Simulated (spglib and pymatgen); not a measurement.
Space group R-3m, hexagonal axes (No. 166); a = b = 4.2448 Å, c = 26.9416 Å, α = β = 90.00°, γ = 120.00°

```csv
atom,site,symmetry,x,y,z
Sr,3a,-3m,0.0000,0.0000,0.0000
Sn,6c,3m,0.0000,0.0000,0.2092
As,6c,3m,0.0000,0.0000,0.4071
```

Problem. List the strongest reflections for neutron radiation (λ = 1.5401 Å).

Solution. Simulated powder pattern, neutron, λ = 1.5401 Å (kinematic, ideal powder, no thermal factors, coherent scattering alone; the 30 strongest lines at most, above 1 %, up to 2θ = 90°):

| 2θ (°) | I/Imax (%) | hkl |
|---|---|---|
| 19.75 | 2.3 | (0006) |
| 27.61 | 2.1 | (1 0 -1 4) |
| 29.38 | 100 | (0 1 -1 5) |
| 29.81 | 2.9 | (0009) |
| 41.51 | 45 | (1 0 -1 10) |
| 42.55 | 53 | (1 1 -2 0) |
| 44.39 | 4.6 | (0 1 -1 11) |
| 47.32 | 2.7 | (1 1 -2 6) |
| 50.77 | 8.0 | (0 0 0 15) |
| 52.55 | 35 | (2 0 -2 5) |
| 52.82 | 6.2 | (1 1 -2 9) |
| 53.70 | 6.8 | (0 1 -1 14) |
| 60.40 | 4.9 | (1 0 -1 16) |
| 60.95 | 24 | (0 2 -2 10) |
| 63.17 | 2.6 | (2 0 -2 11) |
| 68.34 | 30 | (1 1 -2 15) |
| 69.83 | 46 | (1 2 -3 5) |
| 70.81 | 4.5 | (2 0 -2 14) |
| 71.19 | 7.3 | (1 0 -1 19) |
| 75.01 | 8.6 | (0 1 -1 20) |
| 76.66 | 3.6 | (0 2 -2 16) |
| 77.16 | 35 | (2 1 -3 10) |
| 77.87 | 21 | (3 0 -3 0) |
| 79.16 | 3.9 | (1 2 -3 11) |
| 83.02 | 1.8 | (1 0 -1 22) |
| 85.54 | 3.3 | (3 0 -3 9)+(0 3 -3 9) |
| 86.25 | 7.2 | (1 2 -3 14) |
| 86.61 | 5.9 | (0 2 -2 19) |
| 86.62 | 2.7 | (0 0 0 24) |
| 89.07 | 8.1 | (1 1 -2 21) |

Structure: Materials Project mp-9379, relaxed with DFT. Analysis: spglib and pymatgen, 0.01 Å.
